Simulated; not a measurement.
# Minibands of CdSe/MgSe superlattices, part 3 of 3

Aim: gap, minibands and decay constants of CdSe/MgSe superlattices of several periods. The crystals are CdSe zinc blende(001) and MgSe zinc blende(001), on a common net of side 4.313 Å (-1.6 % and +1.7 % against typed lattice constants near PBE's). Layer spacings come from each crystal relaxed along the normal on that net, and the joins take bond lengths estimated from both crystals. The stacks are then relaxed. The first steps treat the bulk crystals alone. r2SCAN has lattice constants of its own, so the true strain differs.

r2SCAN DFT, plane waves, PAW files (the session's first sound run).

So far, gap on path (eV): step 3 (the bulk crystal and its band edges, strain -0.0162, crystal CdSe zinc …) 1.03; step 5 (the bulk crystal and its band edges, strain 0.0166, crystal MgSe zinc …) 3.15; step 7 (band edges of the superlattice, atomic layers of each crystal 6×6) 1.80; step 10 (band edges of the superlattice, atomic layers of each crystal 2×8) 2.62; step 13 (band edges of the superlattice, atomic layers of each crystal 2×6) 2.53.

## (14) Minibands and complex bands along the stacking, atomic layers of each crystal 2×6

This step: r2SCAN DFT, plane waves, PAW files; complex bands by layer matching along the plane's normal.

Input file input.yaml:

```yaml
crystal:
  lattice:
    - [4.313, 0.0, 0.0]
    - [0.0, 4.313, 0.0]
    - [0.0, 0.0, 11.6811262081]
  atoms:
    - { symbol: Cd, position: [0.0, 0.0, 0.0019547094] }
    - { symbol: Se, position: [0.5, 0.0, 0.1349980655] }
    - { symbol: Mg, position: [0.5, 0.5, 0.2565331669] }
    - { symbol: Se, position: [0.0, 0.5, 0.379181198] }
    - { symbol: Mg, position: [0.0, 0.0, 0.501965377] }
    - { symbol: Se, position: [0.5, 0.0, 0.6247099573] }
    - { symbol: Mg, position: [0.5, 0.5, 0.7473959391] }
    - { symbol: Se, position: [0.0, 0.5, 0.8689717931] }
kpoints:
  mp_grid: { grid: [6, 6, 2] }
scf:
  occupations: { method: fixed }
  max_iter: 120
hamiltonian:
  xc: r2scan
output:
  eigenvalues: true
  transmission:
    leads: [[0, 0]]
    kpoints: [[0.0, 0.0], [0.5, 0.0]]
    e_range: [-1.5, 4.03]
    de: 0.08
```

On the command line:

```bash
$ dft run input.yaml --threads 4 --pin off --max-ram 10240MiB --backend cpu --events-out ev --progress --plain --runs-dir out
```

Run time: 40 s. Hardware: 4 threads of Arm Neoverse V1, shared host; peak memory 1.4 GiB; 2.6 min of CPU time.

At the listed wavevectors the last open channel is at -0.06 eV and the next at +2.58 eV on the grid. At +1.30 eV, the grid energy nearest the filling level (the middle of the gap on the SCF mesh), the slowest state at the listed wavevectors decays with κ = 0.187 Å⁻¹, its amplitude falling by e over 5.3 Å.

## (15) A repeat with changed settings: scf.occupations.method = "tetrahedron"

This step: r2SCAN DFT, plane waves, PAW files; complex bands by layer matching along the plane's normal; changed: scf.occupations.width = null, scf.occupations.method = "tetrahedron".

This run repeats an earlier one, its twin (the minibands run), with one setting changed (scf.occupations.method; files written aside). It is meant to test how much rests on the smearing.

input.yaml: that of step 14 with these lines changed.

```diff
@@ -17,3 +17,3 @@
 scf:
-  occupations: { method: fixed }
+  occupations: { method: tetrahedron }
   max_iter: 120
```

Wall time 37 s (4 threads); peak memory 1.5 GiB; 2.4 min of CPU time.

Lower lead, k parallel (0, 0); values up to 1.5 1/Å, a degenerate pair printed once or twice; energies at which all values exceed this have no row. The Im kz of the slowest decaying states by energy, zero at the Fermi level:

```
energy (eV)  decay 1 (Å⁻¹)  decay 2 (Å⁻¹)  decay 3 (Å⁻¹)  decay 4 (Å⁻¹)
    -1.5000         0.0533         0.0546          0.803           1.34
    -1.2600          0.785           1.32              -              -
    -1.0200          0.767           1.29              -              -
    -0.7800         0.0440          0.749           1.27              -
    -0.4600         0.0728         0.0736          0.724           1.23
    -0.2200          0.111          0.112          0.705           1.20
     0.0200         0.0356         0.0992          0.100          0.685
     0.2600          0.120          0.273          0.274          0.665
     0.5000          0.155          0.353          0.353          0.644
     0.7400          0.174          0.406          0.406          0.623
     0.9800          0.185          0.446          0.446          0.600
     1.2200          0.188          0.477          0.576           1.01
     1.4600          0.184          0.502          0.551          0.981
     1.7800          0.169          0.515          0.526          0.934
     2.0200          0.148          0.485          0.540          0.540
     2.2600          0.113          0.454          0.551          0.551
     2.5000         0.0399          0.418          0.559          0.821
     2.7400          0.379          0.564          0.564          0.779
     2.9800          0.334          0.567          0.736           1.28
     3.2200          0.280          0.568          0.690           1.26
     3.4600         0.0495          0.208          0.566          0.566
     3.7800         0.0392          0.562          0.562          0.568
     4.0200         0.0263          0.506          0.556           1.19
```

Lower lead, k parallel (0.5, 0); values up to 1.5 1/Å, a degenerate pair printed once or twice; energies at which all values exceed this have no row. The Im kz of the slowest decaying states by energy, zero at the Fermi level:

```
energy (eV)  decay 1 (Å⁻¹)  decay 2 (Å⁻¹)  decay 3 (Å⁻¹)  decay 4 (Å⁻¹)
      -1.50          0.816          0.996           1.17           1.43
      -1.26          0.748          0.905           1.15              -
      -1.02          0.652          0.775           1.13           1.39
      -0.86         0.0381          0.538          0.614           1.11
      -0.62          0.504          0.573           1.09           1.27
      -0.38          0.104          0.456          0.747           1.06
      -0.14          0.143          0.195          0.536          0.812
       0.02          0.187          0.233          0.604          0.837
       0.26          0.232          0.274          0.658          0.861
       0.50          0.263          0.305          0.689          0.874
       0.74          0.286          0.329          0.708          0.881
       0.90          0.297          0.341          0.716          0.883
       1.14          0.310          0.355          0.724          0.882
       1.38          0.318          0.366          0.727          0.878
       1.62          0.322          0.372          0.728          0.855
       1.78          0.322          0.375          0.726          0.837
       2.02          0.319          0.375          0.722          0.811
       2.26          0.312          0.373          0.716          0.784
       2.50          0.300          0.367          0.707          0.757
       2.66          0.290          0.361          0.701          0.739
       2.90          0.269          0.349          0.690          0.711
       3.14          0.241          0.334          0.677          0.682
       3.38          0.201          0.314          0.653          0.663
       3.54          0.162          0.297          0.633          0.652
       3.78          0.267          0.602          0.635          0.656
       4.02          0.229          0.570          0.617          0.623
```

The energy agrees with the twin's within 2e-6 eV and the result to the printed digits, after as many cycles: the change makes no difference here.

## (16) What came out

```yaml
gap_6_6_layers: 1.80 eV
gap_2_8_layers: 2.62 eV
gap_2_6_layers: 2.53 eV
least_decay_at_plus_0p88_ev_listed_points_6_6_layers: 0.151 Å⁻¹
least_decay_at_plus_1p30_ev_listed_points_2_8_layers: 0.193 Å⁻¹
least_decay_at_plus_1p30_ev_listed_points_2_6_layers: 0.187 Å⁻¹
```

**Reading.** The gap is smallest for 6+6 layers and largest for 2+8, a spread of 0.83 eV (1.80 to 2.62 eV). Both layers differ between these two. Thickening the first crystal alone, from 2 to 6 planes, takes the gap from 2.53 to 1.80 eV. r2SCAN still narrows gaps, if less than LDA and GGA do.

[Logs are printed without paths, hosts, clocks, repeated set-up lines and the standing remarks that a program may print on its own settings, such as how far it seeks lower states.]

[Hosts, paths, dates, database ids (printed as entryN), source tags and the programs' standing remarks are cut or masked in the printed files.]
